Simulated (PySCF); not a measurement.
Gas-phase reaction: 4 GeH₄ + 2 GeCl₃ → GeHCl + 5 GeH₃Cl

Method: PySCF energies (xtb for GFN2) plus ideal-gas RRHO corrections (1 bar). † marks an energy on the PBE0/def2-TZVP geometry and frequencies; other levels use their own. CCSD(T) freezes the core. Open shells (unrestricted): GeCl₃ (multiplicity 2); the rest are closed-shell singlets. GFN2 has no spin-polarisation term. B3LYP is the form with VWN-RPA correlation. Ge: all electrons, no relativistic terms. GeCl₃, GeHCl: computed as isolated molecules; such fragments, hydroxides, amides, oligomers or adducts are transient or little studied in the gas. CCSD(T) isn't extrapolated to the basis-set limit.

```
level              ΔH°(298 K), kJ
-----------------  --------------
B3LYP/def2-TZVP†              -98
BLYP/def2-TZVP†               -82
CCSD(T)/def2-SVP†             [?]
GFN2-xTB                      [?]
PBE0/def2-SVP†                -82
PBE0/def2-TZVP                [?]
```

Fill in the missing entries.


- CCSD(T)/def2-SVP†, ΔH°(298 K), kJ: -95
- GFN2-xTB, ΔH°(298 K), kJ: -150
- PBE0/def2-TZVP, ΔH°(298 K), kJ: -91
